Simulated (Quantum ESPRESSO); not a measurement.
# Constrained canting in CrTe

Wanted: bilinear and biquadratic couplings of CrTe from constrained non-collinear runs.

Main program and level: Quantum ESPRESSO 7.5; LDA; plane waves with GBRV 1.5 LDA potentials, no spin-orbit coupling.

**1. Starting point**

Symmetry: P6_3/mmc, No. 194, hexagonal system. The conventional cell has a = 3.981 Å, b = 3.981 Å, c = 6.211 Å, α = 90.00°, β = 90.00°, γ = 120.00°. Nearest to Cr lie 6 Te at 2.77 Å and 2 Cr at 3.11 Å. Nearest to Te lie 6 Cr at 2.77 Å. Farther neighbours and most contacts between anions are not listed.

The cell comes from the Crystallography Open Database.

**2. The collinear order that defines the sublattices**

Typed as antiferro +-. 

Contents of pw.in:

```
&CONTROL
  calculation = 'scf'
  prefix = 'pwscf'
  outdir = './tmp'
  pseudo_dir = './pseudo'
  disk_io = 'nowf'
/
&SYSTEM
  ibrav = 0
  celldm(1) = 8
  nat = 4
  ntyp = 3
  ecutwfc = 34
  ecutrho = 238
  nbnd = 28
  occupations = 'smearing'
  smearing = 'fd'
  degauss = 0.00734986
  nspin = 2
  starting_magnetization(1) = 0.2143
  starting_magnetization(2) = -0.2143
  starting_magnetization(3) = 0
/
&ELECTRONS
  conv_thr = 4d-08
  electron_maxstep = 150
  mixing_beta = 0.3
  startingwfc = 'random'
/
ATOMIC_SPECIES
Cr1    51.9961 cr_lda_v1.5.uspp.F.UPF
Cr2    51.9961 cr_lda_v1.5.uspp.F.UPF
Te    127.6000 te_lda_v1.uspp.F.UPF
CELL_PARAMETERS alat
   0.9403749627669    0.0000000000000    0.0000000000000
  -0.4701874813834    0.8143886068470    0.0000000000000
   0.0000000000000    0.0000000000000    1.4671361200063
ATOMIC_POSITIONS crystal
Cr1     0.0000000000    0.0000000000    0.0000000000
Cr2     0.0000000000    0.0000000000    0.5000000000
Te      0.3333333333    0.6666666667    0.2500000000
Te      0.6666666667    0.3333333333    0.7500000000
K_POINTS automatic
4 4 2 1 1 1
```

Started as:

```console
OMP_NUM_THREADS=1 mpirun -n 4 pw.x -nk 4 -in pw.in > pw.out
```

What it wrote:

```text
Program PWSCF v.7.5 starts

     Message from routine setup:
     using ibrav=0 with symmetry is DISCOURAGED, use correct ibrav instead

     K-points division:     npool     =       4
     Subspace diagonalization in iterative solution of the eigenvalue problem:

     G-vector sticks info
     --------------------
     sticks:   dense  smooth     PW     G-vecs:    dense   smooth      PW
     Sum         925     517    163                35649    15331    2659

     Using Slab Decomposition

     bravais-lattice index     =            0
     lattice parameter (alat)  =       8.0000  a.u.
     unit-cell volume          =     575.2718 (a.u.)^3
     number of atoms/cell      =            4
     number of atomic types    =            3
     number of electrons       =        40.00
     number of Kohn-Sham states=           28
     kinetic-energy cutoff     =      34.0000  Ry
     charge density cutoff     =     238.0000  Ry
     scf convergence threshold =      4.0E-08
     mixing beta               =       0.3000
     number of iterations used =            8  plain     mixing
     Exchange-correlation= SLA  PZ   NOGX NOGC
                           (   1   1   0   0   0   0   0)

     celldm(1)=   8.000000  celldm(2)=   0.000000  celldm(3)=   0.000000
     celldm(4)=   0.000000  celldm(5)=   0.000000  celldm(6)=   0.000000

     crystal axes: (cart. coord. in units of alat)
               a(1) = (   0.940375   0.000000   0.000000 )
               a(2) = (  -0.470187   0.814389   0.000000 )
               a(3) = (   0.000000   0.000000   1.467136 )

     reciprocal axes: (cart. coord. in units 2 pi/alat)
               b(1) = (  1.063406  0.613958 -0.000000 )
               b(2) = (  0.000000  1.227915  0.000000 )
               b(3) = (  0.000000 -0.000000  0.681600 )

     PseudoPot. # 1 for Cr read from file:
     cr_lda_v1.5.uspp.F.UPF
     Pseudo is Ultrasoft + core correction, Zval = 14.0
     Generated by new atomic code, or converted to UPF format
     Using radial grid of  857 points,  6 beta functions with:
                l(1) =   0
                l(2) =   0
                l(3) =   1
                l(4) =   1
                l(5) =   2
                l(6) =   2
     Q(r) pseudized with  8 coefficients,  rinner =    0.950   0.950   0.950
                                                       0.950   0.950

     PseudoPot. # 2 for Cr read from file:
     cr_lda_v1.5.uspp.F.UPF
     Pseudo is Ultrasoft + core correction, Zval = 14.0
     Generated by new atomic code, or converted to UPF format
     Using radial grid of  857 points,  6 beta functions with:
                l(1) =   0
                l(2) =   0
                l(3) =   1
                l(4) =   1
                l(5) =   2
                l(6) =   2
     Q(r) pseudized with  8 coefficients,  rinner =    0.950   0.950   0.950
                                                       0.950   0.950

     PseudoPot. # 3 for Te read from file:
     te_lda_v1.uspp.F.UPF
     Pseudo is Ultrasoft + core correction, Zval =  6.0
     Generated by new atomic code, or converted to UPF format
     Using radial grid of  891 points,  5 beta functions with:
                l(1) =   0
                l(2) =   0
                l(3) =   1
                l(4) =   1
                l(5) =   2
     Q(r) pseudized with  6 coefficients,  rinner =    1.800   1.800   1.800
                                                       1.800   1.800

     atomic species   valence    mass     pseudopotential
     Cr1              14.00    51.99610     Cr( 1.00)
     Cr2              14.00    51.99610     Cr( 1.00)
     Te                6.00   127.60000     Te( 1.00)

     Starting magnetic structure
     atomic species   magnetization
     Cr1             0.214
     Cr2            -0.214
     Te              0.000

     12 Sym. Ops., with inversion, found

   Cartesian axes

     site n.     atom                  positions (alat units)
         1        Cr1    tau(   1) = (   0.0000000   0.0000000   0.0000000  )
         2        Cr2    tau(   2) = (   0.0000000   0.0000000   0.7335681  )
         3        Te     tau(   3) = (  -0.0000000   0.5429257   0.3667840  )
         4        Te     tau(   4) = (   0.4701875   0.2714629   1.1003521  )

     number of k points=    10  Fermi-Dirac smearing, width (Ry)=  0.0073
                       cart. coord. in units 2pi/alat
        k(    1) = (   0.1329257   0.2302341   0.1704000), wk =   0.1250000
        k(    2) = (   0.1329257   0.5372128   0.1704000), wk =   0.1250000
        k(    3) = (   0.1329257  -0.3837234   0.1704000), wk =   0.1250000
        k(    4) = (   0.1329257  -0.0767447   0.1704000), wk =   0.0625000
        k(    5) = (   0.3987771   0.6907022   0.1704000), wk =   0.1250000
        [... 5 further k-points ...]

     Dense  grid:    35649 G-vectors     FFT dimensions: (  40,  40,  60)

     Smooth grid:    15331 G-vectors     FFT dimensions: (  27,  27,  45)

     Check: negative core charge=   -0.000004
     Generating pointlists ...
     new r_m :   0.2703 (alat units)  2.1622 (a.u.) for type    1
     new r_m :   0.2703 (alat units)  2.1622 (a.u.) for type    2
     new r_m :   0.2703 (alat units)  2.1622 (a.u.) for type    3

     Initial potential from superposition of free atoms

     starting charge      37.9996, renormalised to      40.0000

     negative rho (up, down):  1.476E-03 1.476E-03
     Starting wfcs are random

     Self-consistent Calculation

     iteration #  1     ecut=    34.00 Ry     beta= 0.30
     Davidson diagonalization with overlap
     ethr =  1.00E-02,  avg # of iterations =  9.3

     negative rho (up, down):  1.750E-03 1.750E-03

     total energy              =    -403.20055511 Ry
     estimated scf accuracy    <       2.65966229 Ry

     total magnetization       =    -0.00 Bohr mag/cell
     absolute magnetization    =     4.67 Bohr mag/cell

     iteration #  2     ecut=    34.00 Ry     beta= 0.30
     Davidson diagonalization with overlap
     ethr =  6.65E-03,  avg # of iterations =  2.8

     negative rho (up, down):  1.451E-03 1.451E-03

     total energy              =    -403.75379143 Ry
     estimated scf accuracy    <       1.64598820 Ry

     total magnetization       =     0.00 Bohr mag/cell
     absolute magnetization    =     6.13 Bohr mag/cell

     iteration #  3     ecut=    34.00 Ry     beta= 0.30
     Davidson diagonalization with overlap
     ethr =  4.11E-03,  avg # of iterations =  1.7

     negative rho (up, down):  1.421E-03 1.420E-03

     total energy              =    -403.98014839 Ry
     estimated scf accuracy    <       0.03142935 Ry

     total magnetization       =     0.00 Bohr mag/cell
     absolute magnetization    =     6.18 Bohr mag/cell

     [... further iterations left out ...]

     iteration #  9     ecut=    34.00 Ry     beta= 0.30
     Davidson diagonalization with overlap
     ethr =  4.47E-07,  avg # of iterations =  2.0

     negative rho (up, down):  1.942E-03 1.943E-03

     total energy              =    -403.99395956 Ry
     estimated scf accuracy    <       0.00000783 Ry

     total magnetization       =     0.00 Bohr mag/cell
     absolute magnetization    =     6.71 Bohr mag/cell

     iteration # 10     ecut=    34.00 Ry     beta= 0.30
     Davidson diagonalization with overlap
     ethr =  1.96E-08,  avg # of iterations =  4.0

     negative rho (up, down):  1.946E-03 1.946E-03

     total energy              =    -403.99396513 Ry
     estimated scf accuracy    <       0.00000249 Ry

     total magnetization       =    -0.00 Bohr mag/cell
     absolute magnetization    =     6.70 Bohr mag/cell

     iteration # 11     ecut=    34.00 Ry     beta= 0.30
     Davidson diagonalization with overlap
     ethr =  6.24E-09,  avg # of iterations =  2.5

     negative rho (up, down):  1.947E-03 1.947E-03

     total energy              =    -403.99396601 Ry
     estimated scf accuracy    <       0.00000045 Ry

     total magnetization       =    -0.00 Bohr mag/cell
     absolute magnetization    =     6.70 Bohr mag/cell

     iteration # 12     ecut=    34.00 Ry     beta= 0.30
     Davidson diagonalization with overlap
     ethr =  1.12E-09,  avg # of iterations =  2.1

     negative rho (up, down):  1.947E-03 1.947E-03

     Magnetic moment per site  (integrated on atomic sphere of radius R)
     atom   1 (R=0.270)  charge= 12.6230  magn=  3.0358
     atom   2 (R=0.270)  charge= 12.6230  magn= -3.0357
     atom   3 (R=0.270)  charge=  3.4191  magn= -0.0000
     atom   4 (R=0.270)  charge=  3.4191  magn= -0.0000

     End of self-consistent calculation

     [... lines left out ...]
     the Fermi energy is    10.6553 ev

!    total energy              =    -403.99396612 Ry
     estimated scf accuracy    <          9.7E-09 Ry
     smearing contrib. (-TS)   =      -0.01105985 Ry
     internal energy E=F+TS    =    -403.98290627 Ry

     The total energy is F=E-TS. E is the sum of the following terms:
     one-electron contribution =    -221.15893396 Ry
     hartree contribution      =     125.61303986 Ry
     xc contribution           =     -73.57954989 Ry
     ewald contribution        =    -234.85746228 Ry

     total magnetization       =     0.00 Bohr mag/cell
     absolute magnetization    =     6.71 Bohr mag/cell

     convergence has been achieved in  12 iterations

=------------------------------------------------------------------------------=
   JOB DONE.
=------------------------------------------------------------------------------=
```

The job ended after 9.8 s (4 MPI ranks of Arm Neoverse V1, shared host; peak memory 0.39 GiB).

Spin moment in the atom's sphere by atom:

| atom | spin moment in the atom's sphere (μB) |
| --- | --- |
| Cr1 | 3.04 |
| Cr2 | -3.04 |
| Te3 | 0.00 |
| Te4 | 0.00 |

Read from the output:

- smearing term TS: 0.1505 eV
- magnetization: 0 μB
- absolute magnetization: 6.706 μB
- final state: antiferromagnetic

Spin density in the ac plane at fractional y = 0.000, with atoms of Cr within 0.2 Å of it.

Ten even steps from '0' (-3.5 e/Å³) to '9' (3.5 e/Å³), each cell a mean:
```
98655555555568
76555554555556
55555544455555
55555544455555
55555444455555
44444455544444
44444455544444
44444455544444
33444445444443
02444444444431
01344444444420
12444445444432
34444455444444
44444455544444
44444455544444
44444455544444
55555544455555
55555544455555
55555544555555
86555554555557
98655555555569
```
Columns run along a (4.0 Å), rows up along c (6.2 Å). Atoms in or near the plane, at fractional coordinates: Cr at (0.00, 0.00), Cr at (0.00, 0.50).

Valence density in the ac plane at fractional y = 0.000, with atoms of Cr within 0.2 Å of it. It is the smooth field of the valence electrons, not physical close to the nuclei.

Ten steps, logarithmic in the rise over the least value, from '0' (0 e/Å³) to '9' (13 e/Å³), each cell a mean:
```
99631000001489
87421000001358
44211111111134
11111111111111
00011112111000
00011112111000
11111111111111
43211111111123
87421000001257
99631000001479
89731000001489
99621000001379
65311000001246
32111111111112
10011111111001
00011112111000
00011111111000
22111111111112
65311000001245
98521000001369
89731000001489
```
Columns run along a (4.0 Å), rows up along c (6.2 Å). Atoms in or near the plane, at fractional coordinates: Cr at (0.00, 0.00), Cr at (0.00, 0.50).

**3. The parallel state in the same cell**

This run has no penalty. It is needed because the penalty of the later runs acts on every atom: an induced moment is typed with its parallel value times cos(θ/2) along z and its opposed value times sin(θ/2) along x, rounded to 0.01 μB.

Changes to pw.in since step 2:

```diff
@@ -11,6 +11,6 @@
   nat = 4
-  ntyp = 3
+  ntyp = 2
   ecutwfc = 34
   ecutrho = 238
-  nbnd = 28
+  nbnd = 31
   occupations = 'smearing'
@@ -20,4 +20,3 @@
   starting_magnetization(1) = 0.2143
-  starting_magnetization(2) = -0.2143
-  starting_magnetization(3) = 0
+  starting_magnetization(2) = 0
 /
@@ -30,4 +29,3 @@
 ATOMIC_SPECIES
-Cr1    51.9961 cr_lda_v1.5.uspp.F.UPF
-Cr2    51.9961 cr_lda_v1.5.uspp.F.UPF
+Cr     51.9961 cr_lda_v1.5.uspp.F.UPF
 Te    127.6000 te_lda_v1.uspp.F.UPF
@@ -38,4 +36,4 @@
 ATOMIC_POSITIONS crystal
-Cr1     0.0000000000    0.0000000000    0.0000000000
-Cr2     0.0000000000    0.0000000000    0.5000000000
+Cr      0.0000000000    0.0000000000    0.0000000000
+Cr      0.0000000000    0.0000000000    0.5000000000
 Te      0.3333333333    0.6666666667    0.2500000000
```

What it wrote:

```text
     [... lines left out ...]
Program PWSCF v.7.5 starts
     [... lines left out ...]
     number of atoms/cell      =            4
     [... lines left out ...]
     number of electrons       =        40.00
     number of Kohn-Sham states=           31
     kinetic-energy cutoff     =      34.0000  Ry
     charge density cutoff     =     238.0000  Ry
     scf convergence threshold =      4.0E-08
     [... lines left out ...]
     24 Sym. Ops., with inversion, found (12 have fractional translation)
     [... lines left out ...]
     number of k points=     6  Fermi-Dirac smearing, width (Ry)=  0.0073
     [... lines left out ...]
     iteration # 11     ecut=    34.00 Ry     beta= 0.30
     [... lines left out ...]
     Magnetic moment per site  (integrated on atomic sphere of radius R)
     atom   1 (R=0.270)  charge= 12.6277  magn=  3.1316
     atom   2 (R=0.270)  charge= 12.6277  magn=  3.1316
     atom   3 (R=0.270)  charge=  3.4225  magn= -0.0542
     atom   4 (R=0.270)  charge=  3.4225  magn= -0.0542
     [... lines left out ...]
     the Fermi energy is    10.7741 ev
!    total energy              =    -403.99662308 Ry
     estimated scf accuracy    <       0.00000002 Ry
     smearing contrib. (-TS)   =      -0.00808869 Ry
     [... lines left out ...]
     total magnetization       =     6.72 Bohr mag/cell
     absolute magnetization    =     7.02 Bohr mag/cell
     convergence has been achieved in  11 iterations
```

Run time: 6.4 s. Hardware: 4 MPI ranks; peak memory 0.38 GiB; 25 s of CPU time.

Spin moment in the atom's sphere by atom:

| atom | spin moment in the atom's sphere (μB) |
| --- | --- |
| Cr1 | 3.13 |
| Cr2 | 3.13 |
| Te3 | -0.05 |
| Te4 | -0.05 |

This step gave:

```
smearing term TS       : 0.1101 eV
magnetization          : 6.719 μB
absolute magnetization : 7.023 μB
final state            : ferromagnetic
```

[end of part 1 of 2]

[Logs and program files are shortened in this print: banners, set-up blocks, solver, clock and traceback lines can be left out without a mark of their own.]

[Logs are printed without paths, hosts, clocks, repeated set-up lines and the standing remarks that a program may print on its own settings, such as how far it seeks lower states.]

[Hosts, paths, dates, database ids (printed as entryN), source tags and the programs' standing remarks are cut or masked in the printed files.]

[Where a cell is said to come from a database of computed structures, the database is the Materials Project.]
